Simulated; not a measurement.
# How does a perpendicular field change the gap of a stack? 1T-CdCl2 4 layers, AA; puckered GeS bilayer, AB; and others

A field along the normal shifts the electron levels of the layers of a stack against each other, which can narrow the gap. How much does it do so in these stacks?

Set-up. Plane waves with PAW datasets (the program's set soft_2), functional as listed. Cell and atoms are relaxed without field and then held; the field is the one outside the slab, along the direction from the lower to the upper layer, with a dipole correction. It raises electron energies on the upper side; 18 Å of vacuum. The vacuum step is the upper level less the lower, without field. Each gap is the smaller of those found on the symmetry path and on the k-mesh.

What came out:

```tsv
stack	functional	outer atoms apart (Å)	vacuum step (eV)	gap, no field (eV)	largest field (V/Å)	gap there (eV)	mean slope (eV per V/Å)
1T-CdCl2 4 layers, AA	PBE-D3(BJ)	20.5	0.00	3.64	0.3	2.19	−4.82
Al2O2 3 layers, AB	PBEsol-D3(BJ)	16.9	0.00	0.97	0.3	0.24	−2.43
H-type HfBr2 3 layers, AA'	PBE-D3(BJ)	17.5	0.00	0.59	0.3	0.12	−1.58
1T-CdClBr bilayer, AA	PBE-D3(BJ)	9.1	+0.36	3.07	0.35	2.61	−1.32
H-type MoSSe bilayer, AA'	PBE-D3(BJ)	9.5	+1.41	0.87	0.3	0.68	−0.63
H-type MoTe2 3 layers, AA'	PBE-D4	17.4	0.00	0.74	0.35	0.61	−0.37
puckered GeS bilayer, AB	PBE-D3(BJ)	8.0	0.00	1.42	0.4	1.35	−0.18
```

What this shows: The mean slope runs from −4.82 (1T-CdCl2 4 layers, AA) to −0.18 eV per V/Å (puckered GeS bilayer, AB). The gap changes in every stack. Unscreened, electron energies at the outer atoms would part by the field times their distance, 20.5 eV per V/Å for 1T-CdCl2 4 layers, AA; its mean slope is 24 % of that, as the stack screens the field and band edges need not sit on the outer layers.

**Limits.** The change need not be linear, and the largest fields differ between rows. Functionals are mixed. Spin-orbit coupling is left out; slopes are formed before rounding. Magnetic stacks, RPBE runs, gaps under 0.3 eV, affinities under 2.5 eV (where a strong field can spill charge into the vacuum) and elements from Hg on are not in this series. A stack with a vacuum step answers the two signs of the field differently. The table is a selection: not every member that was run is listed.

Wall times in the study that this comes from, which may hold more runs than are used here, on shared hosts:

| run | level | formula | atoms | k-mesh | cutoff | hardware | runs | wall time |
| --- | --- | --- | --- | --- | --- | --- | --- | --- |
| cell relaxation | PBE-D3(BJ) | CdCl2 | 12 | 12×12×1 | 420 eV | 4 threads of Intel Xeon at 2.50GHz (Skylake/Cascade Lake) | 1 | 12 min |
| SCF, bands and DOS | PBE-D3(BJ) | CdCl2 | 12 | 12×12×1 | 420 eV | 4 threads of Intel Xeon at 2.50GHz (Skylake/Cascade Lake) | 1 | 93 s |
| SCF and bands | PBE-D3(BJ) | CdCl2 | 12 | 12×12×1 | 420 eV | 4 threads of Intel Xeon at 2.50GHz (Skylake/Cascade Lake) | 4 | 89 to 94 s each |
| cell relaxation | PBEsol-D3(BJ) | AlO | 12 | 12×12×1 | 420 eV | 4 threads of Arm Neoverse N1 | 1 | 2.9 min |
| SCF, bands and DOS | PBEsol-D3(BJ) | AlO | 12 | 18×18×1 | 420 eV | 4 threads of Arm Neoverse N1 | 2 | 86 to 96 s each |
| SCF and bands | PBEsol-D3(BJ) | AlO | 12 | 18×18×1 | 420 eV | 4 threads of Arm Neoverse N1 | 4 | 41 to 42 s each |
| relaxation of atoms | PBEsol-D3(BJ) | AlO | 12 | 12×12×1 | 420 eV | 4 threads of Arm Neoverse N1 | 2 | 52 to 53 s each |
| cell relaxation | PBE-D3(BJ) | HfBr2 | 9 | 12×12×1 | 420 eV | 4 threads of Arm Neoverse N1 | 1 | 7.5 min |
| SCF, bands and DOS | PBE-D3(BJ) | HfBr2 | 9 | 12×12×1 | 420 eV | 4 threads of Arm Neoverse N1 | 1 | 63 s |
| SCF and bands | PBE-D3(BJ) | HfBr2 | 9 | 12×12×1 | 420 eV | 4 threads of Arm Neoverse N1 | 4 | 65 to 67 s each |
| cell relaxation | PBE-D3(BJ) | CdBrCl; GeS | 6 to 8 | 8×8×1 to 12×12×1 | 420 eV | 4 threads of AMD EPYC 9R14 (Zen 4) | 2 | 78 s to 2.1 min each |
| SCF, bands and DOS | PBE-D3(BJ) | CdBrCl; GeS | 6 to 8 | 10×12×1 to 12×12×1 | 420 eV | 4 threads of AMD EPYC 9R14 (Zen 4) | 3 | 15 to 25 s each |
| SCF and bands | PBE-D3(BJ) | CdBrCl; GeS | 6 to 8 | 10×12×1 to 12×12×1 | 420 eV | 4 threads of AMD EPYC 9R14 (Zen 4) | 14 | 9.2 to 30 s each |
| relaxation of atoms | PBE-D3(BJ) | CdBrCl | 6 | 12×12×1 | 420 eV | 4 threads of AMD EPYC 9R14 (Zen 4) | 2 | 12 to 14 s each |
| SCF | LDA | CdBrCl | 6 | 6×6×1 | 420 eV | 4 threads of AMD EPYC 9R14 (Zen 4) | 2 | 2.2 s each |
| SCF | PBE | CdBrCl | 6 | 6×6×1 | 420 eV | 4 threads of AMD EPYC 9R14 (Zen 4) | 2 | 2.3 s each |
| SCF | r2SCAN | CdBrCl | 6 | 6×6×1 | 500 eV | 4 threads of AMD EPYC 9R14 (Zen 4) | 2 | 5.2 to 5.3 s each |
| SCF | HSE06 | CdBrCl | 6 | 6×6×1 | 420 eV | 4 threads of AMD EPYC 9R14 (Zen 4) | 2 | 42 to 43 s each |
| cell relaxation | PBE-D3(BJ) | MoSeS | 6 | 12×12×1 | 420 eV | 2 threads of AMD EPYC (Zen 3) | 1 | 5 min |
| SCF, bands and DOS | PBE-D3(BJ) | MoSeS | 6 | 18×18×1 | 420 eV | 2 threads of AMD EPYC (Zen 3) | 1 | 73 s |
| SCF and bands | PBE-D3(BJ) | MoSeS | 6 | 18×18×1 | 420 eV | 2 threads of AMD EPYC (Zen 3) | 4 | 64 to 71 s each |
| cell relaxation | PBE-D4 | Te2Mo | 9 | 12×12×1 | 420 eV | 8 threads of Arm Neoverse V1 | 1 | 2.8 min |
| SCF, bands and DOS | PBE-D4 | Te2Mo | 9 | 18×18×1 | 420 eV | 8 threads of Arm Neoverse V1 | 2 | 50 to 55 s each |
| SCF and bands | PBE-D4 | Te2Mo | 9 | 18×18×1 | 420 eV | 8 threads of Arm Neoverse V1 | 4 | 45 to 46 s each |
| relaxation of atoms | PBE-D4 | Te2Mo | 9 | 12×12×1 | 420 eV | 8 threads of Arm Neoverse V1 | 2 | 32 to 33 s each |
| SCF and bands | PBE, spin-orbit | Te2Mo | 9 | 12×12×1 | 420 eV | 8 threads of Arm Neoverse V1 | 2 | 4 to 5.3 min each |

[Logs are printed without paths, hosts, clocks, repeated set-up lines and the standing remarks that a program may print on its own settings, such as how far it seeks lower states.]
